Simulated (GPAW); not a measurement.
# Polarising 1T-SnTe2 monolayer with a field along the normal

The dipole of the cell at several fields, atoms fixed. What does the strongest field give, and what length does the slope stand for?

How it was computed: GPAW 26.7.0, plane waves (400 eV), PAW setups, PBE, 9×9 mesh, a dipole layer in the vacuum; geometry relaxed without an applied field with GPAW. The cell's area is 14.69 Å², and e/ε0 = 180.95 V Å.

What came out, but for one run:

| field (V/Å) | dipole (e Å) |
| --- | --- |
| −0.2 | −0.0998 |
| −0.1 | −0.0499 |
| −0.05 | −0.0249 |
| 0.05 | 0.0249 |
| 0.1 | 0.0499 |
| 0.2 | 0.0998 |
| 0.3 | ? |

**Question.** What is the dipole at 0.3 V/Å?

Worked answer. A line through the 6 points has the slope α = 0.499 e Å per V/Å and the intercept p₀ = 0.0000 e Å (r.m.s. residual 2.8e−05). At 0.3 V/Å it gives p = 0.0000 + 0.499 × 0.3 = 0.1497 e Å; the run gives 0.1497 e Å, so the response stays linear to 0.0 % of the induced part. Dividing by ε0 and the area: α/(ε0 A) = 0.499 × 180.95 / 14.69 = 6.15 Å, against 3.57 Å between the outer nuclei.

Caveats: This is the electronic response alone; ions that move would add to it in polar layers. No run was spin-polarised, so magnetic states weren't tested. Spin-orbit coupling is left out, which matters for the heavier atoms here.

Wall times in the study that this comes from, which may hold more runs than are used here (GPAW, PBE, SnTe2, 3 atoms, k-mesh 9×9), all on 1 thread of Arm Neoverse V2, shared host:

| run | cutoff | runs | wall time |
| --- | --- | --- | --- |
| relaxation | 600 eV | 1 | 5.5 min |
| whole script | 400 eV | 8 | 21 to 68 s each |
